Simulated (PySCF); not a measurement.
Gas-phase reaction: Cl₂ + 3 GeHCl ⇌ GeH₃Cl + 2 GeCl₂

Computed with PySCF and rigid-rotor harmonic-oscillator thermochemistry at 1 bar. † marks an energy on the PBE0/def2-TZVP geometry and frequencies. MP2 and CCSD(T) freeze the core. All species are closed-shell singlets. B3LYP is the form with VWN-RPA correlation. Ge: all electrons, no relativistic terms. GeHCl: computed as isolated molecules; such fragments, hydroxides, amides, oligomers or adducts are transient or little studied in the gas. MP2 isn't extrapolated to the basis-set limit; its ΔH°(298 K) is -592.1 kJ in def2-SVP and -591.5 kJ in def2-TZVPP. CCSD(T) isn't extrapolated to the basis-set limit; its ΔH°(298 K) is -552.2 kJ in def2-SVP and -554.8 kJ in def2-TZVPP. The harmonic model lacks anharmonicity and excited electronic states, which grow with temperature; levels with a mode under 35 cm⁻¹ are left out.

ΔH° and ΔS° at 298 K: B3LYP/def2-TZVP† -523 kJ, -161 J/K; CCSD(T)/def2-SVP† -552 kJ, -161 J/K; HF/def2-TZVP† -542 kJ, -161 J/K; M06-2X/def2-TZVP† -555 kJ, -161 J/K; MP2/def2-SVP† -592 kJ, -161 J/K.

Q: With the heat capacities included, give log10 K (1 bar) at 500, 1200, 1400, 1600, 2000 K from B3LYP/def2-TZVP†, CCSD(T)/def2-SVP†, HF/def2-TZVP†, M06-2X/def2-TZVP†, MP2/def2-SVP†.

A: 
```json
[
 {"T (K)": "500", "B3LYP/def2-TZVP†": "46.2", "CCSD(T)/def2-SVP†": "49.3", "HF/def2-TZVP†": "48.2", "M06-2X/def2-TZVP†": "49.5", "MP2/def2-SVP†": "53.5"},
 {"T (K)": "1200", "B3LYP/def2-TZVP†": "14.5", "CCSD(T)/def2-SVP†": "15.8", "HF/def2-TZVP†": "15.3", "M06-2X/def2-TZVP†": "15.9", "MP2/def2-SVP†": "17.5"},
 {"T (K)": "1400", "B3LYP/def2-TZVP†": "11.3", "CCSD(T)/def2-SVP†": "12.4", "HF/def2-TZVP†": "12.0", "M06-2X/def2-TZVP†": "12.5", "MP2/def2-SVP†": "13.9"},
 {"T (K)": "1600", "B3LYP/def2-TZVP†": "8.9", "CCSD(T)/def2-SVP†": "9.8", "HF/def2-TZVP†": "9.5", "M06-2X/def2-TZVP†": "9.9", "MP2/def2-SVP†": "11.1"},
 {"T (K)": "2000", "B3LYP/def2-TZVP†": "5.5", "CCSD(T)/def2-SVP†": "6.3", "HF/def2-TZVP†": "6.0", "M06-2X/def2-TZVP†": "6.4", "MP2/def2-SVP†": "7.4"}
]
```
